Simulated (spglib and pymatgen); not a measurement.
Simulated powder pattern, Co Kα, λ = 1.79026 Å (kinematic, ideal powder, no thermal factors, no anomalous dispersion; the 14 strongest lines at most, above 1 %, up to 2θ = 90°):

```csv
2θ (°),I/Imax (%)
21.63,100
34.15,72
35.99,61
37.25,24
37.84,73
39.70,13
46.55,20
54.65,39
55.57,18
59.02,13
61.07,30
63.86,12
66.35,15
74.44,16
```

Problem. Which structure gives this pattern?
(A) Tb2SbO2, I4/mmm (No. 139), a = b = 3.8496 Å, c = 13.3279 Å, α = β = γ = 90.00°
(B) NaTbO2, I4₁/amd, origin choice 1 (No. 141), a = b = 4.6071 Å, c = 10.3155 Å, α = β = γ = 90.00°
(C) LiTbO2, Pnma (No. 62), a = 11.2118 Å, b = 3.3849 Å, c = 5.2724 Å, α = β = γ = 90.00°
(D) LiNbO3, R-3, hexagonal axes (No. 148), a = b = 5.2849 Å, c = 14.5379 Å, α = β = 90.00°, γ = 120.00°

Solution. C, LiTbO2, Pnma (No. 62), a = 11.2118 Å, b = 3.3849 Å, c = 5.2724 Å, α = β = γ = 90.00°

Other candidates: Tb2SbO2, DFT-relaxed, Materials Project mp-755713; LiNbO3, DFT-relaxed, Materials Project mp-1078377; NaTbO2, DFT-relaxed, Materials Project mp-6964.

Coordinates from mp-7137 of the Materials Project (computed, not measured). (spglib and pymatgen; tolerance 0.01 Å.)
